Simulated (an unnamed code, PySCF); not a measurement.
Reaction (SMILES): CCCS + H+ → CCC[SH2+]
Geometries: B3LYP-D3(BJ)/def2-TZVP minima from the unnamed code, one conformer each, not searched for the lowest. Frequencies are from the unnamed code or PySCF.

Property: proton affinity (enthalpy at 298 K, with B3LYP-D3(BJ) rigid-rotor harmonic-oscillator terms), positive where the reaction releases energy, in eV. Valence correlation only, unless marked. No spin-orbit coupling. Non-relativistic. Basis-set limits of correlation are two-point, X^-3; Hartree-Fock from the larger set. The bracket is a focal-point correction in the basis named.

| level | program | proton affinity (eV) |
|---|---|---|
| HF/STO-3G | unnamed code | 10.27 |
| HF/cc-pwCVTZ | unnamed code | 8.43 |
| HF/def2-TZVPD | PySCF | 8.41 |
| HF/cc-pV(Q+d)Z | unnamed code | 8.43 |
| HF-D4/def2-TZVPD | PySCF + dftd4 | 8.36 |
| PBE-D4/def2-TZVPD | unnamed code + dftd4 | 8.29 |
| revPBE/def2-TZVPD | unnamed code | 8.41 |

Task: What does RI-MP2/CBS(cc-pV(T+d)Z,cc-pV(Q+d)Z)+[CCSD(T)-MP2]/cc-pV(T+d)Z (unnamed code) give?

Result: 8.26 eV
